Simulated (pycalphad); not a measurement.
Computed with pycalphad from the COST 507 light-alloy database (1999), at 1 atm. The data set is of 1999 and partly superseded.

Task: How does the equilibrium phase assembly of Sn-67.7Zn (at.%) change on cooling from 627 °C to 27 °C?

Result: 
| T (°C) | phases above | phases below |
|---|---|---|
| 362.7 | LIQUID | HCP_ZN + LIQUID |
| 198.6 | HCP_ZN + LIQUID | BCT_A5 + HCP_ZN |
Changes were sought between steps of 25 K, so a narrower field can be missed.

HCP_ZN is hcp (Zn); BCT_A5 is bct (Sn).
